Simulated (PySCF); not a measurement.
# From computed data to an observable: chemical shift, span and skew from a shielding tensor

B(H)(OMe)(NH2) (CH6BNO), SMILES COBN. Atoms are numbered in the order given.

```xyz
10

B      0.6741    -0.7169     0.0000
H      1.7386    -1.2873     0.0000
O      0.7069     0.6500     0.0000
C     -0.4682     1.4218     0.0000
H     -1.0890     1.2297     0.8957
H     -0.1911     2.4867     0.0000
H     -1.0890     1.2297    -0.8957
N     -0.5183    -1.4653     0.0000
H     -0.5071    -2.4766     0.0000
H     -1.4510    -1.0711     0.0000
```
Charge 0, spin multiplicity 1.

The structure is a stationary point at B3LYP-D3(BJ)/def2-SVP. One conformer was computed; it need not be the lowest.

GIAO shieldings from PBE0/pcSseg-1 (PySCF), non-relativistic, no solvent. The symmetric part of the tensor of C4 has the principal values 106.5, 113.2, 181.4 ppm. The same nucleus in TMS has σ = 186.3 ppm at this level (PySCF, at its B3LYP-D3(BJ)/def2-TZVP geometry).

Question: Work out the isotropic shielding, the ¹³C shift against TMS, the span and the skew.

Answer: 
σ(iso) = (σ11 + σ22 + σ33)/3 = 133.7 ppm. δ = σ(ref) − σ(iso) = 186.3 − (133.7) = 52.6 ppm.
Span Ω = σ33 − σ11 = 74.9 ppm. Skew κ = 3(σ(iso) − σ22)/Ω = 0.82. Tumbling in solution averages the tensor to δ; in a static solid the shielding alone would spread this spin-1/2 line over Ω.
